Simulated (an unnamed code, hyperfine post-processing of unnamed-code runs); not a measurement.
# A contact shift by hand: 23Na in Na5CoSO2

A spin-polarised calculation (DFT, PBEsol+U, plane-wave PAW, default files (PAW set soft_2), collinear spin, scalar-relativistic; the unnamed code) with all Co moments parallel (S = 1 each) puts a spin density ρ↑ − ρ↓ of -0.0477 e/Å³, counted along the moments, at one Na nucleus (2 Co through links of 97° (2)). Take g = 2, spin-only moments and Θ = 0 K (a pure Curie law); γ/2π of 23Na is 11.2688 MHz/T.

**Task.** Find the contact field, the hyperfine constant and the contact shift at 320 K and 250 K, supposing that the crystal is a paramagnet with these local moments at both.

1. A spin density ρ_s carries a moment density μB ρ_s, and the contact field is B_c = (2μ₀/3) μB ρ_s. For 1 e/Å³ that is 7.769 T, so B_c = -0.3706 T.

2. With H = A S·I summed over the ions, A = γB_c/(2πS) = 11.2688 × −0.3706 / 1 = -4.18 MHz.

3. In a field B0 the paramagnet reaches only a fraction of saturation, M/M_sat = g μB (S + 1) B0 / [3 k_B (T − Θ)]. At 320 K this is 2.7988e-03 per tesla, or 0.658 % at 2.35 T.

4. The shift is that fraction of B_c over B0, so B0 drops out: δ = -0.3706 × 2.7988e-03 × 10⁶ = -1040 ppm at 320 K.

5. At 250 K it scales by (320 − Θ)/(250 − Θ) = 1.280, to -1330 ppm.

6. The sign says that the spin at the nucleus is opposite to the Co moments, as where spin polarisation outweighs delocalisation. Over this level and the 2 others of the session's ladder with the same moment and an open gap (any hybrids aside), the field runs from -0.418 to -0.355 T. Spin flips in this cell gave a rough Θ of -31 K, not relied on, which would scale the first shift by 0.91. The flip reverses only 2 of the 4 nearest couplings; if all are alike and farther ones are small, Θ would be near -62 K, and at 320 K every shift would be 0.84 times the value at Θ = 0. Orbital and pseudocontact parts are not included.

Wall times in the study that this comes from, which may hold more runs than are used here (unnamed code, Na5CoSO2, 18 atoms), all on 4 threads of AMD EPYC 7571, shared host:

| run | level | k-mesh | cutoff | runs | wall time |
| --- | --- | --- | --- | --- | --- |
| relaxation of atoms and fields at the nuclei | PBEsol+U, spin-polarised | 2×4×3 | 420 eV | 1 | 2 min |
| SCF and fields at the nuclei | PBEsol+U, spin-polarised | 3×5×3 | 420 eV | 2 | 33 to 75 s each |
| SCF and fields at the nuclei | PBEsol, spin-polarised | 3×5×3 | 420 eV | 1 | 62 s |
| SCF and fields at the nuclei | r2SCAN+U, spin-polarised | 3×5×3 | 500 eV | 1 | 2.3 min |
| SCF and fields at the nuclei (altered settings) | PBEsol+U, spin-polarised | 3×5×3 | 349.7 eV | 1 | 66 s |

[Hosts, paths, dates, database ids (printed as entryN), source tags and the programs' standing remarks are cut or masked in the printed files.]
